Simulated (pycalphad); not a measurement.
All values are pycalphad results on the COST 507 light-alloy database (1999) (1 atm), not direct measurements. These are 1990s assessments: newer ones move some temperatures and phases. Kinetics are ignored, which matters at the lower temperatures.

# Mg-20.03Cu-13.92Al (wt.%): equilibrium cooling sequence

| T (K) | phases above | phases below |
|---|---|---|
| 797.6 | LIQUID | LAVES_C15 + LIQUID |
| 788.6 | LAVES_C15 + LIQUID | HCP_A3 + LAVES_C15 + LIQUID |
| 770.5 | HCP_A3 + LAVES_C15 + LIQUID | HCP_A3 + LAVES_C36 + LIQUID |
| 748.5 | HCP_A3 + LAVES_C36 + LIQUID | HCP_A3 + LAVES_C36 |
| 684.8 | HCP_A3 + LAVES_C36 | HCP_A3 + LAVES_C36 + QPHASE |

Changes were sought between steps of 20 K, so a narrower field can be missed.

Database names, with the compositions (at.%) that they take in these runs: LAVES_C15: Cu 37 Mg 34 Al 29; LAVES_C36: Al 35-37 Mg 33 Cu 30-32; QPHASE: Al 44 Mg 37 Cu 19. HCP_A3 is hcp.
